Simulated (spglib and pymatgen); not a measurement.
Simulated powder pattern, Fe Kα, λ = 1.93735 Å (kinematic, ideal powder, no thermal factors, no anomalous dispersion; the 14 strongest lines at most, above 1 %, up to 2θ = 90°):

```tsv
2θ (°)	I/Imax (%)
32.42	7.5
34.58	7.8
40.91	100
44.63	89
46.30	65
52.94	16
54.61	18
56.43	26
64.79	10
71.68	25
72.93	4.9
75.88	32
81.05	9.8
87.17	26
```

Task: Pick the candidate that matches the pattern.
A) LaNiGe3, I4mm (No. 107), a = b = 4.4021 Å, c = 9.6821 Å, α = β = γ = 90.00°
B) Er2InNi2, Cmmm (No. 65), a = 3.8102 Å, b = 14.0610 Å, c = 3.6506 Å, α = β = γ = 90.00°
C) La(SiNi)2, I4/mmm (No. 139), a = b = 4.1036 Å, c = 9.6519 Å, α = β = γ = 90.00°
D) LaInNi, P-62m (No. 189), a = b = 7.5279 Å, c = 4.0980 Å, α = β = 90.00°, γ = 120.00°

Result: D, LaInNi, P-62m (No. 189), a = b = 7.5279 Å, c = 4.0980 Å, α = β = 90.00°, γ = 120.00°

Other candidates: LaNiGe3, DFT-relaxed, Materials Project mp-1207245; Er2InNi2, DFT-relaxed, Materials Project mp-1067986; La(SiNi)2, DFT-relaxed, Materials Project mp-5898.

Structure: Materials Project mp-1078593, relaxed with DFT. Worked out with spglib and pymatgen to 0.01 Å.
